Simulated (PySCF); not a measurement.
Gas-phase reaction: 2 Sb(CH3)3 + 6 C = Sb2 + 3 C4H6 (butadiene)

Computed with PySCF and rigid-rotor harmonic-oscillator thermochemistry at 1 bar. † marks an energy on the PBE0/def2-TZVP geometry and frequencies. MP2 freezes the core. Open shells (unrestricted): C (multiplicity 3); the rest are closed-shell singlets. Spin-orbit splitting is ignored; it lowers the true energy and changes the entropy of C. Sb: scalar-relativistic def2 core potential, no spin-orbit coupling. MP2 isn't extrapolated to the basis-set limit.

M06-2X/def2-TZVP† gives ΔH°(298 K) = -3719 kJ.

Q: What do MP2/def2-SVP†, PBE/def2-TZVP†, r2SCAN/def2-TZVP† give?

A: MP2/def2-SVP†: -3847 kJ; PBE/def2-TZVP†: -3992 kJ; r2SCAN/def2-TZVP†: -3780 kJ. For scale, ΔH°(298 K) is -3719 kJ at this level, -3716 kJ at ωB97M-V/def2-TZVP†, and runs from -5097 to -2685 kJ over the 15 levels computed.
